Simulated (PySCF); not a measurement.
**Computed properties of C4H5BO2, SMILES C=CB1OC=CO1**

C4H5BO2, SMILES C1=COB(O1)C=C. The structure is a stationary point at ωB97X-D3(BJ)/def2-SVP. This is a generated structure with no PubChem entry under its InChIKey; it may be hypothetical. The values are those of a single conformer. All values are computed for the isolated molecule unless a solvent is named; none is compared with measurement here.

**Structure.** The optimised structure has Cs symmetry. All 30 harmonic modes at ωB97X-D3(BJ)/def2-SVP (PySCF) are real, so it is a minimum. With heavy atoms numbered as in [CH2:1]=[CH:2][B:3]1[O:4][CH:5]=[CH:6][O:7]1, the shortest bond between them is C1–C2 at 1.340 Å and the longest C2–B3 at 1.551 Å.

**Vibrations.** The strongest infrared lines (harmonic, unscaled, degenerate partners summed) lie at 1469 cm⁻¹ (196 km/mol, H 53 %, B 28 %, C 16 %), 1376 cm⁻¹ (150 km/mol, H 41 %, B 34 %, C 16 %, O 9 %), 751 cm⁻¹ (85 km/mol, B 52 %, H 27 %, C 13 %, O 8 %). The softest mode is at 83 cm⁻¹ and the zero-point energy is 56.8 kcal/mol.

**Electronic structure.** HF/def2-TZVP (PySCF) places the frontier levels at -9.11 and 2.79 eV, a gap of 11.90 eV, and gives a dipole moment of 0.71 D and a mean polarisability of 60.9 bohr³. PBE/def2-TZVP (PySCF) at the same geometry gives -5.66 and -1.87 eV, so its gap is 8.11 eV narrower. An orbital gap is neither the optical nor the fundamental gap.

**Excitations.** TDA-CAM-B3LYP/def2-SVPD (PySCF) has S1 at 5.77 eV (215 nm, f = 0.307, bright); the most intense of the 10 singlets computed lies at 7.53 eV (f = 0.43). T1 (TDA) is at 3.84 eV, 1.93 eV under S1. TDA-PBE/def2-SVPD (PySCF) puts S1 at 4.45 eV. No vertical singlet excitation falls in the visible range (under 3.1 eV).

**NMR.** GIAO shifts at PBE0/pcSseg-1 (PySCF) (non-relativistic, atoms alike by connectivity averaged): ¹³C from 135.4 to 150.1 ppm against TMS; ¹H from 6.7 to 7.4 ppm against TMS; ¹¹B at 16.8 ppm against BF3.
